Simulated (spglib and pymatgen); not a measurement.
**Tm(Ni$_{2}$P)$_{2}$: a form to analyse**

Input:

```
CELL_PARAMETERS angstrom
      7.02090     0.00000     0.00000
      0.00000     7.02090     0.00000
      0.00000     0.00000     3.58686
ATOMIC_POSITIONS crystal
  Tm 0.50000 0.50000 0.00000
  Tm 0.00000 0.00000 0.50000
  Ni 0.16334 0.58582 0.50000
  Ni 0.83666 0.41418 0.50000
  Ni 0.91418 0.66334 0.00000
  Ni 0.08582 0.33666 0.00000
  Ni 0.66334 0.91418 0.00000
  Ni 0.33666 0.08582 0.00000
  Ni 0.41418 0.83666 0.50000
  Ni 0.58582 0.16334 0.50000
  P  0.71913 0.71913 0.50000
  P  0.28087 0.28087 0.50000
  P  0.78087 0.21913 0.00000
  P  0.21913 0.78087 0.00000
```

### Question
Reduce this cell to its standard setting and name the space group.

### Answer
Tetragonal, point group 4/mmm, Pearson symbol tP14; the primitive cell holds 14 atoms. Sites, in one of the equivalent choices of origin:

Space group P4₂/mnm (No. 136); a = b = 7.0209 Å, c = 3.5869 Å, α = β = γ = 90.00°

```csv
atom,site,symmetry,x,y,z
Tm,2b,m.mm,0.0000,0.0000,0.5000
Ni,8i,m..,0.0858,0.3367,0.0000
P,4g,m.2m,0.2809,0.2809,0.5000
```

Structure: Materials Project mp-1104140, relaxed with DFT. Worked out with spglib and pymatgen to 0.01 Å.
